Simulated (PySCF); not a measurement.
A family of related molecules: binary hydrides. All species are isolated molecules in the gas phase. Strings in code marks are SMILES.

These are PBE-D3(BJ)/def2-TZVP // PBE0-D3(BJ)/def2-TZVP (PySCF 2.14.0) values and carry that method's errors. Delta-SCF ions had no search for a lower state. 

```tsv
species	HOMO–LUMO gap (eV)	vertical ionisation energy (Delta-SCF) (eV)	LUMO (eV)	dipole moment (D)
`C`	[?]	13.95	–	0.00
`[GeH4]`	[?]	[?]	–	0.00
`O`	6.95	12.69	-0.03	2.02
`S`	5.76	10.35	[?]	1.13
`[GaH3]`	4.70	–	-2.65	[?]
`[SbH3]`	5.63	9.85	[?]	[?]
`[LiH]`	2.84	8.05	-1.55	5.62
`[NaH]`	2.42	7.36	-1.83	5.76
```

What belongs in the gaps?


- `C`, HOMO–LUMO gap (eV): 10.36
- `[GeH4]`, HOMO–LUMO gap (eV): 8.53
- `[GeH4]`, vertical ionisation energy (Delta-SCF) (eV): 11.90
- `S`, LUMO (eV): -0.43
- `[GaH3]`, dipole moment (D): 0.00
- `[SbH3]`, LUMO (eV): -0.88
- `[SbH3]`, dipole moment (D): 0.35
